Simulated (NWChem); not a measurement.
```
            SMILES   formula  geometry optimised at
-  ---------------  --------  ---------------------
A       [ZnH][SeH]    ZnH2Se    PBE-D3(BJ)/def2-SVP
B  C=[C](Cl)[GeH3]  C2H5ClGe          PBE0/def2-SVP
C            CCOBF   C2H6BFO          PBE0/def2-SVP
D        N#CCB(O)F  C2H3BFNO    PBE-D3(BJ)/def2-SVP
```

Q: Rank by dipole moment, lowest first, as NWChem gives it at TPSS/pcseg-2. Flexible species stand in one conformer each, which need not be the lowest.

A: A (1.03 D), B (1.38 D), C (1.65 D), D (2.00 D)
